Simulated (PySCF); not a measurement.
Gas-phase reaction: Al₂H₆ + 2 HCl → 2 AlH₂Cl + 4 H

Computed with PySCF and rigid-rotor harmonic-oscillator thermochemistry at 1 bar. † marks an energy on the PBE0/def2-TZVP geometry and frequencies. MP2 and CCSD(T) freeze the core. Open shells (unrestricted): H (multiplicity 2); the rest are closed-shell singlets. Al₂H₆, AlH₂Cl: computed as isolated molecules; such fragments, hydroxides, amides, oligomers or adducts are transient or little studied in the gas. MP2 isn't extrapolated to the basis-set limit; its ΔH°(298 K) is 609.4 kJ in def2-SVP and 647.3 kJ in def2-TZVPP. CCSD(T) isn't extrapolated to the basis-set limit; its ΔH°(298 K) is 670.9 kJ in def2-SVP and 706.9 kJ in def2-TZVPP. The harmonic model lacks anharmonicity and excited electronic states, which grow with temperature; levels with a mode under 35 cm⁻¹ are left out.

| level | ΔE electronic, kJ | ΔH°(298 K), kJ | ΔS°(298 K), J/K | ΔG°(1600 K), kJ |
|---|---|---|---|---|
| CCSD(T)/def2-TZVPP† | 766 | 707 | 316 | 159 |
| M06-2X/def2-TZVP† | 736 | 677 | 316 | 130 |
| MP2/def2-SVP† | 669 | 609 | 316 | 62 |
| PBE/def2-TZVP† | 736 | 677 | 316 | 129 |
| PBE0/def2-QZVP† | 742 | 683 | 316 | 135 |
| r2SCAN/def2-TZVP† | 748 | 689 | 316 | 141 |
ΔH° is lowest at MP2/def2-SVP† and highest at CCSD(T)/def2-TZVPP†. No reference value is set beside these.
